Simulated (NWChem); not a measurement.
|  | SMILES | formula | geometry optimised at |
|---|---|---|---|
| A | N[SiH](N)O[SiH3] | Si2N2H8O | B3LYP/6-31G* (spherical d) |
| B | [F][Mg][SH] | MgHSF | B3LYP/6-31G* (spherical d) |
| C | C#CC(F)(F)C#C | C5H2F2 | PBE0/def2-SVP |
| D | [SiH2]1OC=N[SiH2]1 | CH5NOSi2 | B3LYP/6-31G* (spherical d) |

Q: Rank by dipole moment, lowest first, as NWChem gives it at M05-2X/6-31G*. Flexible species stand in one conformer each, which need not be the lowest.

A: B (0.86 D), A (1.32 D), D (1.75 D), C (2.46 D)
